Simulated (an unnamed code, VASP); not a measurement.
## Cross-check of CuI (Marshite) between VASP and the unnamed code

Aim: how closely do two programs agree when they are given the same cell, functional and k mesh? The cell is taken from a series of VASP runs on this material, whose earlier steps may have relaxed, scaled or displaced it; both programs get it as it stands.

Program: the unnamed code. Level of theory: plane waves, with VASP 6.6.1 beside it; relaxation of cell and atoms at r2SCAN and zone-centre phonons at r2SCAN. Results are calculated unless marked as measured.

**1. The structure**

Symmetry: F-43m, No. 216, cubic system. Conventional cell: a = 6.013 Å, b = 6.013 Å, c = 6.013 Å, α = 90.00°, β = 90.00°, γ = 90.00°. Nearest to Cu lie 4 I at 2.60 Å. I has 4 Cu at 2.60 Å nearest. Farther neighbours and most contacts between anions are not listed.

**2. VASP: relaxation of cell and atoms, r2SCAN**

The relaxed volume is the usual yardstick between codes: its relative difference is about their pressure difference at one cell divided by the bulk modulus.

Lines of VASP's logs that name or quote its potential files are left out.

Contents of INCAR:

```
SYSTEM = CuI
PREC = Accurate
ENCUT = 400
EDIFF = 1E-06
NELM = 100
ISMEAR = 0
SIGMA = 0.05
LREAL = .FALSE.
ALGO = Normal
METAGGA = R2SCAN
LASPH = .TRUE.
NBANDS = 15
LORBIT = 11
LWAVE = .FALSE.
LCHARG = .FALSE.
KPAR = 2
IBRION = 2
NSW = 60
ISIF = 3
EDIFFG = -0.01
```

Contents of POSCAR:

```
CuI
1.0
    0.0000000000      3.0064812349      3.0064812349
    3.0064812349      0.0000000000      3.0064812349
    3.0064812349      3.0064812349      0.0000000000
Cu I
1 1
Direct
    0.2500000000      0.2500000000      0.2500000000
    0.0000000000      0.0000000000      0.0000000000
```

Contents of KPOINTS:

```
Automatic mesh
0
Gamma
6 6 6
0 0 0
```

Potentials, in the order of the species: Cu and I (PBE family, release 64).

Run with:

```console
$ mpirun -np 2 vasp_std
```

Numbers of over 12 decimals in the logs are rounded to 6 here.

The program printed:

```text
[banner, memory and clock lines left out]
running    2 mpi-ranks, on    1 nodes
 distrk:  each k-point on    1 cores,    2 groups
 distr:  one band on    1 cores,    1 groups

 POSCAR found type information on POSCAR CuI
 POSCAR found :  2 types and       2 ions
|                                                                             |
|               ----> ADVICE to this user running VASP <----                  |
|                                                                             |
|     You enforced a specific xc type in the INCAR file but a different       |
|     [... a line on the potential file left out ...]
|     I HOPE YOU KNOW WHAT YOU ARE DOING!                                     |
|                                                                             |

 LDA part: xc-table for (None), standard interpolation
 POSCAR, INCAR and KPOINTS ok, starting setup
 FFT: planning ... GRIDC
 FFT: planning ... GRID_SOFT
 FFT: planning ... GRID
 WAVECAR not read
 entering main loop
       N       E                     dE             d eps       ncg     rms          rms(c)
DAV:   1     0.535396009326E+02    0.53540E+02   -0.65161E+03   480   0.105E+03
DAV:   2    -0.337566264702E+02   -0.87296E+02   -0.79889E+02   515   0.217E+02
DAV:   3    -0.389542247310E+02   -0.51976E+01   -0.51298E+01   634   0.588E+01
DAV:   4    -0.390807501729E+02   -0.12653E+00   -0.12649E+00   571   0.910E+00
DAV:   5    -0.390877233956E+02   -0.69732E-02   -0.69731E-02   727   0.229E+00    0.593E+00
DAV:   6    -0.361421699808E+02    0.29456E+01   -0.67578E+00   501   0.670E+01    0.468E+00
DAV:   7    -0.357862366892E+02    0.35593E+00   -0.10944E+00   606   0.374E+01    0.241E+00
DAV:   8    -0.358325645312E+02   -0.46328E-01   -0.51032E-01   607   0.205E+01    0.147E+00
DAV:   9    -0.357881694565E+02    0.44395E-01   -0.18431E-01   536   0.127E+01    0.947E-02
DAV:  10    -0.357895724094E+02   -0.14030E-02   -0.61942E-03   585   0.610E-01    0.105E-01
DAV:  11    -0.357897292235E+02   -0.15681E-03   -0.11291E-03   642   0.920E-01    0.996E-02
DAV:  12    -0.357895998889E+02    0.12933E-03   -0.35711E-04   641   0.576E-01    0.272E-02
DAV:  13    -0.357895931428E+02    0.67461E-05   -0.60378E-05   743   0.193E-01    0.762E-03
DAV:  14    -0.357895942481E+02   -0.11054E-05   -0.59260E-06   712   0.213E-02    0.672E-03
DAV:  15    -0.357895949067E+02   -0.65852E-06   -0.25726E-06   494   0.506E-02
   1 F= -.35789595E+02 E0= -.35789595E+02  d E =-.357896E+02
[...]
2 F= -.35789563E+02 E0= -.35789563E+02  d E =0.314299E-04
[...]
3 F= -.35789586E+02 E0= -.35789586E+02  d E =0.866011E-05
 curvature:  -0.31 expect dE=-0.923E-05 dE for cont linesearch -0.923E-05
 ZBRENT: interpolating
 opt :   0.3910  next Energy=   -35.789592 (dE= 0.285E-05)
 bond charge predicted
       N       E                     dE             d eps       ncg     rms          rms(c)
DAV:   1    -0.357896780517E+02   -0.91832E-04   -0.13330E-03   480   0.844E-01    0.729E-02
DAV:   2    -0.357896325547E+02    0.45497E-04   -0.68149E-04   480   0.806E-01    0.267E-02
DAV:   3    -0.357896010285E+02    0.31526E-04   -0.12376E-04   480   0.361E-01    0.130E-02
DAV:   4    -0.357895959873E+02    0.50412E-05   -0.94187E-06   648   0.354E-02    0.384E-03
DAV:   5    -0.357895950737E+02    0.91356E-06   -0.29643E-07   261   0.852E-03
   4 F= -.35789595E+02 E0= -.35789595E+02  d E =-.167068E-06
 curvature:  -0.20 expect dE=-0.243E-06 dE for cont linesearch -0.243E-06
 trial: gam= 0.00000 g(F)=  0.766E-44 g(S)=  0.124E-05 ort =-0.104E-04 (trialstep = 0.878E+00)
 search vector abs. value=  0.124E-05
 reached required accuracy - stopping structural energy minimisation
```

From OUTCAR (step 2):

```text
ion  position               nearest neighbor table
   1  0.250  0.250  0.250-   2 2.60   2 2.60   2 2.60   2 2.60
   2  0.000  0.000  0.000-   1 2.60   1 2.60   1 2.60   1 2.60

  LATTYP: Found a face centered cubic cell.
 ALAT       =     6.0129624698

 Subroutine GETGRP returns: Found 24 space group operations
 (whereof 24 operations were pure point group operations)

The static configuration has the point symmetry T_d .

 Found     16 irreducible k-points:

   k-points           NKPTS =     16   k-points in BZ     NKDIM =     16   number of bands    NBANDS=     15

   dimension x,y,z NGX =    28 NGY =   28 NGZ =   28
   dimension x,y,z NGXF=    56 NGYF=   56 NGZF=   56

   ENCUT  =  400.0 eV  29.40 Ry    5.42 a.u.   6.93  6.93  6.93*2*pi/ulx,y,z

   NELECT =      18.0000    total number of electrons

 k-points in reciprocal lattice and weights: Automatic mesh
   0.00000000  0.00000000  0.00000000       0.005
   0.16666667  0.00000000  0.00000000       0.037
   0.33333333  0.00000000  0.00000000       0.037
   0.50000000  0.00000000  0.00000000       0.019
   0.16666667  0.16666667  0.00000000       0.028
   0.33333333  0.16666667  0.00000000       0.111
   0.50000000  0.16666667  0.00000000       0.111
  -0.33333333  0.16666667  0.00000000       0.111
  -0.16666667  0.16666667  0.00000000       0.056
[...]
-0.33333333  0.33333333  0.16666667       0.111
  -0.33333333  0.50000000  0.16666667       0.056

 average (electrostatic) potential at core
       1 -71.1885       2 -97.1330

 E-fermi :   4.7649

 k-point     1 :       0.0000    0.0000    0.0000
  band No.  band energies     occupation
    ...
      5       2.6010      2.00000
      6       2.6010      2.00000
      7       4.5438      2.00000
      8       4.5438      2.00000
      9       4.5438      2.00000
     10       6.2319      0.00000
     11       9.7540      0.00000
     12       9.7542      0.00000
     13       9.7542      0.00000
     14      13.2369      0.00000
    ...

 k-point     2 :       0.1667    0.0000    0.0000
  band No.  band energies     occupation
    ...
      5       2.5912      2.00000
      6       2.5912      2.00000
      7       3.6684      2.00000
      8       4.3380      2.00000
      9       4.3381      2.00000
     10       7.1199      0.00000
     11       9.7827      0.00000
     12      10.1215      0.00000
     13      10.1217      0.00000
     14      13.6972      0.00000
    ...

 k-point     3 :       0.3333    0.0000    0.0000
  band No.  band energies     occupation
    ...
      5       2.6020      2.00000
      6       2.6022      2.00000
      7       2.9101      2.00000
      8       3.9691      2.00000
      9       3.9692      2.00000
     10       7.2268      0.00000
     11      10.3604      0.00000
     12      10.3606      0.00000
     13      11.4478      0.00000
     14      13.6498      0.00000
    ...

  Total        0.0041464      0.0041464      0.0041464     -0.0000000      0.0000000     -0.0000000
  in kB        0.1223498      0.1223498      0.1223498     -0.0000000      0.0000000     -0.0000000
  external PRESSURE =       0.1223498 kB  Pullay stress =       0.0000000 kB

  energy-cutoff  :      400.00
  volume of cell :       54.30
      direct lattice vectors                 reciprocal lattice vectors
     0.000000000  3.005502364  3.005502364    -0.166361539  0.166361539  0.166361539
     3.005502364  0.000000000  3.005502364     0.166361539 -0.166361539  0.166361539
     3.005502364  3.005502364 -0.000000000     0.166361539  0.166361539 -0.166361539

 POSITION                                       TOTAL-FORCE (eV/Angst)
 -----------------------------------------------------------------------------------
      1.50275      1.50275      1.50275        -0.000000     -0.000000     -0.000000
      0.00000      0.00000      0.00000         0.000000      0.000000      0.000000
 -----------------------------------------------------------------------------------
    total drift:                               -0.000001     -0.000001     -0.000001

  FREE ENERGIE OF THE ION-ELECTRON SYSTEM (eV)
  ---------------------------------------------------
  free  energy   TOTEN  =       -35.7895950737 eV

  energy  without entropy=      -35.7895950737  energy(sigma->0) =      -35.78959507

 reached required accuracy - stopping structural energy minimisation

 total charge
# of ion       s       p       d       tot
------------------------------------------
    1        0.327   0.283   9.360   9.970
    2        1.491   2.819   0.057   4.367
--------------------------------------------------
tot          1.817   3.102   9.417  14.336

[... 3 further parts left out ...]
```

CONTCAR:

```
CuI
   1.00000000000000
     0.0000000000000000    3.0055023643485397    3.0055023643485397
     3.0055023643485397    0.0000000000000000    3.0055023643485397
     3.0055023643485397    3.0055023643485397   -0.0000000000000000
  Cu              I
     1     1
Direct
     0.2500000000000000    0.2500000000000000    0.2500000000000000
     0.0000000000000000    0.0000000000000000    0.0000000000000000
```

The run keeps the 24 symmetry operations of its start, so it cannot find a distortion of lower symmetry.

**3. The unnamed code: relaxation of cell and atoms, r2SCAN**

The unnamed code runs on its default PAW (the set named soft_2) files.

The same cell, functional, mesh and smearing now go to the unnamed code, which takes its cutoff from its data sets.

Contents of input.yaml:

```yaml
crystal:
  lattice:
    - [0.0, 3.0064812349, 3.0064812349]
    - [3.0064812349, 0.0, 3.0064812349]
    - [3.0064812349, 3.0064812349, 0.0]
  atoms:
    - { symbol: Cu, position: [0.25, 0.25, 0.25] }
    - { symbol: I, position: [0.0, 0.0, 0.0] }
hamiltonian:
  xc: r2scan
  pseudopotentials: { kind: paw }
kpoints:
  mp_grid: { grid: [6, 6, 6] }
scf:
  occupations: { method: gaussian, width: 0.05 }
relax:
  f_tol: 0.01
  max_steps: 60
  cell: { stress_tol: 0.05 }
output:
  forces: true
  stress: true
```

Run with:

```console
$ dft run input.yaml --threads 4 --pin off --max-ram 9216MiB --backend cpu --events-out ev --progress --plain --runs-dir out
```

The program printed:

```text
Engine: dft, x86_64-unknown-linux-gnu
Pseudopotentials: kind: paw
Pseudopotential: Cu, paw, valence charge 19, recommended cutoff 500 eV (meta_gga), Cu.paw
Pseudopotential: I, paw, valence charge 17, recommended cutoff 500 eV (meta_gga), I.paw
Functional definition: r2SCAN
  parameter k0 = 0.174
  parameter k1 = 0.065
  parameter a1 = 4.9479
  exchange = r2scan_x(k0 = k0, k1 = k1, a1 = a1)
  correlation = r2scan_c
Crystal: 2 atoms, lattice volume = 54.351 Å³
Basis set: ecut = 500 eV, 1411 PW (Γ), exchange–correlation on 128×128×128 points (64 copies of the dense FFT grid, shifted against one another)
Bands: 22, of which v1, the nominal top of the filled ones, is band 18 counted from 1 (17 counted from 0)
Symmetry: 24 space group operations
Space group: F-43m (ITA 216), of the structure as read, at distance tolerance 3.8e-5 Å
k-points: 16 of 216 (time reversal used)
Non-local potential: Cu, projectors of the file, l = 0: 3, l = 1: 2, l = 2: 3, l = 3: 1
Non-local potential: I, projectors of the file, l = 0: 2, l = 1: 2, l = 2: 2, l = 3: 2
PAW form: soft (Blöchl's): semilocal exchange-correlation on the pseudo side does not see the compensation charge
PAW frozen core: Cu, regenerated for the run's functional (the file was generated under x = pbe(κ = 0.804, μ = 0.219515), c = pbe(β = 0.066725))
PAW frozen core: I, regenerated for the run's functional (the file was generated under x = pbe(κ = 0.804, μ = 0.219515), c = pbe(β = 0.066725))
PAW one-centre angular grid: Cu, 590 points (default); XC on 160 Gauss nodes
PAW one-centre angular grid: I, 590 points (default); XC on 160 Gauss nodes
Initial density: superposition of atomic densities (neutral atoms: chi_scale 0, normalization atom), corrected by the library's trained network
Initial wavefunctions: pseudopotential atomic-orbital guess
Functional: x = r2scan, c = r2scan; τ floored in thin density (d = 2e-4 eV/Å³)
SCF iter   1: F=—  HF=-14159.670809 eV  |F-HF|=—  |Δ(HF+E_count)|=         —  Δρ=2.37e-2  dr2=1.80e-1  dr2_τ=1.09e-3  ethr=1.77e-3  ⟨swp⟩=6.1  Hψ=1726  notcnv=0
preconditioner: auto → none  [insulator: Δε(μ)=1.888 eV  Ē_g=9.773 eV  σ=0.050 eV  W_gap=1.00  n_scr=14 (ndim 8)  ℏωp=21.4 eV  f_vac=0.172  D(μ)=0.00/eV (n_scr^D=0)  ε∞_Penn≈5.8]
SCF iter   2: F=—  HF=-14159.714956 eV  |F-HF|=—  |Δ(HF+E_count)|=   4.41e-2  Δρ=2.78e-2  dr2=2.78e-1  dr2_τ=1.58e-3  ethr=5.01e-4  ⟨swp⟩=3.0  Hψ=889  notcnv=0
SCF iter   3: F=—  HF=-14159.645203 eV  |F-HF|=—  |Δ(HF+E_count)|=   6.98e-2  Δρ=2.61e-3  dr2=3.65e-3  dr2_τ=5.72e-5  ethr=5.01e-4  ⟨swp⟩=2.0  Hψ=607  notcnv=0
SCF iter   4: F=—  HF=-14159.644180 eV  |F-HF|=—  |Δ(HF+E_count)|=   1.02e-3  Δρ=2.18e-3  dr2=1.70e-3  dr2_τ=4.25e-6  ethr=1.01e-5  ⟨swp⟩=2.1  Hψ=563  notcnv=0
SCF iter   5: F=—  HF=-14159.643860 eV  |F-HF|=—  |Δ(HF+E_count)|=   3.20e-4  Δρ=7.31e-4  dr2=1.98e-4  dr2_τ=4.01e-7  ethr=4.71e-6  ⟨swp⟩=2.0  Hψ=407  notcnv=0
SCF iter   6: F=—  HF=-14159.643821 eV  |F-HF|=—  |Δ(HF+E_count)|=   3.90e-5  Δρ=3.12e-5  dr2=5.62e-7  dr2_τ=3.13e-8  ethr=5.50e-7  ⟨swp⟩=2.0  Hψ=439  notcnv=0
SCF iter   7: F=—  HF=-14159.643820 eV  |F-HF|=—  |Δ(HF+E_count)|=   7.25e-7  Δρ=4.94e-6  dr2=1.39e-8  dr2_τ=3.13e-10  ethr=2.78e-10  ⟨swp⟩=5.4  Hψ=1387  notcnv=0
SCF iter   8: F=-14159.643820 eV  HF=-14159.643820 eV  |F-HF|=2.91e-11  |Δ(HF+E_count)|=   2.04e-9  Δρ=5.55e-7  dr2=1.02e-10  dr2_τ=2.51e-12  ethr=3.87e-11  ⟨swp⟩=2.1  Hψ=1216  notcnv=0
SCF 1 converged in 8 iterations: F = -14159.643820 eV  dr2 = 1.02e-10
  greatest PAW one-centre occupation: 1.000 electrons in one spin orbital (limit 2), on the Cu atom at site 0 (counted from 0), in its partial waves of l = 0
relax step   1: F+E_penalty+E_count = -14159.64382017 eV  Δ(F+E_penalty+E_count) = +0.000e0 eV  max|allowed force component| = 5.551e-17 eV/Å  Δτ_max = 0.0000 Å  P = +0.237 GPa  Ω = 54.351 Å³  (8 SCF iters, dr2 threshold 1.00e-7 eV, accepted)
[...]
relax step   2: F+E_penalty+E_count = -14159.64394906 eV  Δ(F+E_penalty+E_count) = -1.289e-4 eV  max|allowed force component| = 1.561e-17 eV/Å  Δτ_max = 0.0000 Å  P = +0.007 GPa  Ω = 54.631 Å³  energy of the carried Pulay correction = -8.249e-5 eV  (5 SCF iters, dr2 threshold 1.40e-7 eV, accepted)
[...]
relax step   3: F+E_penalty+E_count = -14159.64406004 eV  Δ(F+E_penalty+E_count) = -1.110e-4 eV  max|allowed force component| = 1.041e-17 eV/Å  Δτ_max = 0.0000 Å  P = +0.009 GPa  Ω = 54.631 Å³  stress off target by 8.57e-3 GPa  SCF on the basis re-selected at this cell (its energy is not comparable with the rows above)  (7 SCF iters)
basis re-selected at this cell: Δ(F+E_penalty+E_count) = -1.110e-4 eV, ΔP = +0.002 GPa vs the last step (what re-selecting the basis moved, of the pressure what is left beyond the Pulay correction that the steps carried, after the strain that the cell walked since its last selection, with what the two solves' SCF thresholds leave and, on support functions, any second-order correction that the steps lacked; it is no m [...]
SCF converged after 7 iterations
Free energy (F): -14159.644060 eV
Harris-Foulkes:  -14159.644060 eV  (|F-HF|=1.82e-12)
Internal energy: -14159.644060 eV  (E = F + TS)
E sigma→0 (E₀):  -14159.644060 eV
Fermi energy:    9.093263 eV
--- Per-component energies (eV) ---
  E_band       = -898.691900
  E_kinetic    = 489.184091
  E_local      = -7589.451482  (includes V_loc(G=0)·N_el)
  E_nonlocal   = 321.084401
  E_hartree    = 3534.997719
  E_xc         = -202.068294
  E_vxc        = -260.136872  (∫ρ·V_xc dr)
  E_paw        = -6531.628082  (= ΣΔE_a)
  E_vpaw       = -945.933333  (= ΣTr[D̂ρ^β])
  E_aug_tail   = 0.000131  (compensation charges beyond the density's cutoff)
  E_vtau       = 16.565600  (kinetic-family band-sum trace: ∫τ·v_τ [+ j·A + Jᵃ·Aᵃ] dr)
  E_ewald      = -4181.534489
  E_core_change = -0.228055  (= ΣΔE_core)
  E_smearing   = -0.000000  (= −TS)
  E_closure    = 0.000000  (closes the sum)
  Σ components = -14159.644060   (vs F -14159.644060, Δ=0.00e0)
--- Forces (eV/Å), atoms counted from 1 ---
  atom   1  Cu    -0.00000000    -0.00000000    -0.00000000
  atom   2  I      0.00000000    -0.00000000    -0.00000000
  max |Σ_I F_I| component: 2.69e-17 eV/Å
--- Stress (GPa, compression-positive) ---
        0.008573      -0.000000      -0.000000
       -0.000000       0.008573      -0.000000
       -0.000000       0.000000       0.008573
  P = ⅓ Tr σ = 0.0086 GPa (0.086 kbar)
--- Relaxed structure (2 steps of the walk, 2 accepted, 1 SCFs on fresh bases) ---
  F+E_penalty+E_count = -14159.64406004 eV   max|allowed force component| = 1.041e-17 eV/Å   (the final SCF, on the basis selected at the relaxed cell)
  cell:  # Å, volume = 54.6307 Å³
    - [0, 3.011634, 3.011634]
    - [3.011634, 0, 3.011634]
    - [3.011634, 3.011634, 0]
  atoms:
    - { symbol: Cu, position: [0.25, 0.25, 0.25] }
    - { symbol: I, position: [0, 0, 0] }
```

Elapsed: 4 s, on 4 threads of Intel Xeon Platinum 8375C at 2.90GHz (Ice Lake), shared host; peak memory 0.54 GiB; 14 s of CPU time.

**4. Differences**

Known differences besides the potentials themselves: VASP keeps PBE cores, the unnamed code makes them for the functional; both relaxations stop at a tolerance, which leaves soft axes loose, and VASP keeps its plane-wave basis; the data sets hold 36 valence electrons in the unnamed code (default PAW (the set named soft_2) files) and 18 in VASP; the cutoff is 500 eV in the unnamed code and 400 eV in VASP; the unnamed code adds a Pulay correction to the stress that steers its cell, VASP none. Total energies have different zeros and are not compared.

The two programs side by side:

```
                                         quantity  unnamed  VASP  difference
                                      volume (Å³)   54.63  54.30     +0.61 %
edge a after relaxation, in the typed setting (Å)   4.259  4.250     +0.20 %
```

The walks stopped with 0.01 GPa left in the unnamed code and 0.01 GPa in VASP; each walk ends within a tolerance, so the volume difference is uncertain by about these residues over the bulk modulus, most in soft cells.

(Part 1 of 2 ends here.)

[Lines on the potential files, build, host, timing and source positions are cut from VASP's logs without a mark.]

[Logs are printed without paths, hosts, clocks, repeated set-up lines and the standing remarks that a program may print on its own settings, such as how far it seeks lower states.]

[Hosts, paths, dates, database ids (printed as entryN), source tags and the programs' standing remarks are cut or masked in the printed files.]
